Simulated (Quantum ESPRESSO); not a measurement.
```
BiCs3Br6
1.0
    0.00000     6.28933     6.28933
    6.28933     0.00000     6.28933
    6.28933     6.28933     0.00000
Cs Bi Br
3 1 6
Direct
  0.75000   0.75000   0.75000
  0.25000   0.25000   0.25000
  0.50000   0.50000   0.50000
  0.00000   0.00000   0.00000
  0.77171   0.22829   0.22829
  0.22829   0.77171   0.77171
  0.22829   0.77171   0.22829
  0.77171   0.22829   0.77171
  0.22829   0.22829   0.77171
  0.77171   0.77171   0.22829
```
The geometry is a computed Materials Project entry, not a measured one. It is Cs3BiBr6 in Fm-3m; whether this form has been observed was not checked. Stability against distortions was not tested.

A lattice sum over point charges, one formal value an element (Cs +1, Bi +3, Br -1), with no Sternheimer factor, costs far less than a self-consistent run. Taken along the main axis of each site's self-consistent tensor, it gives:

```
site                          V along that axis, point charges (a.u.)
----------------------------  ---------------------------------------
Br (atoms 5, 6, 7, 8, 9, 10)                                    0.032
```

How do the values of the PAW reconstruction of the field gradient on a scalar-relativistic PBE ground state (a modified build of Quantum ESPRESSO, JTH datasets) compare?


```csv
site,"Vzz, PAW (a.u.)",PAW over point charges
Br,2.025,63
```
  Cores are frozen. Against all-electron runs on small test molecules, this scheme's |Vzz| missed by −5 % on Br.
